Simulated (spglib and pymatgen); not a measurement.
Consider the following.

```cif
data_H6Fe4O18P6
_chemical_formula_sum 'Fe4 H6 P6 O18'
_space_group_name_H-M_alt 'P 1'
_space_group_IT_number 1
_cell_length_a 8.15985
_cell_length_b 8.15985
_cell_length_c 7.48914
_cell_angle_alpha 90.000
_cell_angle_beta 90.000
_cell_angle_gamma 120.000
loop_
_space_group_symop_operation_xyz
  'x, y, z'
loop_
_atom_site_label
_atom_site_type_symbol
_atom_site_fract_x
_atom_site_fract_y
_atom_site_fract_z
_atom_site_occupancy
Fe1 Fe 0.66667 0.33333 0.45079 1
Fe2 Fe 0.33333 0.66667 0.54921 1
Fe3 Fe 0.33333 0.66667 0.95079 1
Fe4 Fe 0.66667 0.33333 0.04921 1
H1 H 0.83849 0.02010 0.25000 1
H2 H 0.16151 0.97990 0.75000 1
H3 H 0.81839 0.83849 0.75000 1
H4 H 0.18161 0.16151 0.25000 1
H5 H 0.97990 0.81839 0.25000 1
H6 H 0.02010 0.18161 0.75000 1
P1 P 0.04708 0.68986 0.25000 1
P2 P 0.95292 0.31014 0.75000 1
P3 P 0.35722 0.04708 0.75000 1
P4 P 0.64278 0.95292 0.25000 1
P5 P 0.31014 0.35722 0.25000 1
P6 P 0.68986 0.64278 0.75000 1
O1 O 0.83788 0.27251 0.92164 1
O2 O 0.16212 0.72749 0.07836 1
O3 O 0.56537 0.83788 0.42164 1
O4 O 0.43463 0.16212 0.57836 1
O5 O 0.72749 0.56537 0.92164 1
O6 O 0.27251 0.43463 0.07836 1
O7 O 0.16212 0.72749 0.42164 1
O8 O 0.83788 0.27251 0.57836 1
O9 O 0.43463 0.16212 0.92164 1
O10 O 0.56537 0.83788 0.07836 1
O11 O 0.27251 0.43463 0.42164 1
O12 O 0.72749 0.56537 0.57836 1
O13 O 0.38274 0.87000 0.75000 1
O14 O 0.61726 0.13000 0.25000 1
O15 O 0.51274 0.38274 0.25000 1
O16 O 0.48726 0.61726 0.75000 1
O17 O 0.13000 0.51274 0.75000 1
O18 O 0.87000 0.48726 0.25000 1
```

### Question
What is the symmetry of this crystal? Give space group, standard cell and sites.

### Answer
Hexagonal, point group 6/m, Pearson symbol hP34; the primitive cell holds 34 atoms. Sites, in one of the equivalent choices of origin:

Space group P6₃/m (No. 176); a = 8.1598 Å, b = 8.1598 Å, c = 7.4891 Å, α = 90.00°, β = 90.00°, γ = 120.00°

```tsv
atom	site	symmetry	x	y	z
Fe	4f	3..	0.6667	0.3333	0.0492
H	6h	m..	0.1816	0.1615	0.2500
P	6h	m..	0.3101	0.3572	0.2500
O	12i	1	0.2725	0.4346	0.0784
O	6h	m..	0.6173	0.1300	0.2500
```

Coordinates from mp-23972 of the Materials Project (computed, not measured). Worked out with spglib and pymatgen to 0.01 Å.
